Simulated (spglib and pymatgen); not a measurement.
Simulated powder pattern, Cu Kα1, λ = 1.54056 Å (kinematic, ideal powder, no thermal factors, no anomalous dispersion; the 14 strongest lines at most, above 1 %, up to 2θ = 90°):

```json
[
 {"2θ (°)": "34.78", "I/Imax (%)": "44"},
 {"2θ (°)": "36.34", "I/Imax (%)": "27"},
 {"2θ (°)": "38.38", "I/Imax (%)": "18"},
 {"2θ (°)": "39.04", "I/Imax (%)": "66"},
 {"2θ (°)": "40.46", "I/Imax (%)": "100"},
 {"2θ (°)": "42.33", "I/Imax (%)": "50"},
 {"2θ (°)": "47.82", "I/Imax (%)": "12"},
 {"2θ (°)": "51.18", "I/Imax (%)": "24"},
 {"2θ (°)": "63.37", "I/Imax (%)": "15"},
 {"2θ (°)": "67.55", "I/Imax (%)": "14"},
 {"2θ (°)": "71.86", "I/Imax (%)": "11"},
 {"2θ (°)": "74.36", "I/Imax (%)": "13"},
 {"2θ (°)": "75.64", "I/Imax (%)": "14"},
 {"2θ (°)": "77.51", "I/Imax (%)": "15"}
]
```

Q: Pick the candidate that matches the pattern.
(A) PdS, P4₂/m (No. 84), a = b = 6.4722 Å, c = 6.6355 Å, α = β = γ = 90.00°
(B) GePd, Pnma (No. 62), a = 5.7836 Å, b = 3.5493 Å, c = 6.2961 Å, α = β = γ = 90.00°
(C) Pd4S, P-42₁c (No. 114), a = b = 5.1546 Å, c = 5.6281 Å, α = β = γ = 90.00°
(D) CdS, F-43m (No. 216), a = b = c = 5.8859 Å, α = β = γ = 90.00°

A: C, Pd4S, P-42₁c (No. 114), a = b = 5.1546 Å, c = 5.6281 Å, α = β = γ = 90.00°

Other candidates: PdS, DFT-relaxed, Materials Project mp-20250; GePd, DFT-relaxed, Materials Project mp-1424; CdS, DFT-relaxed, Materials Project mp-2469.

Coordinates from mp-7819 of the Materials Project (computed, not measured). Worked out with spglib and pymatgen to 0.01 Å.
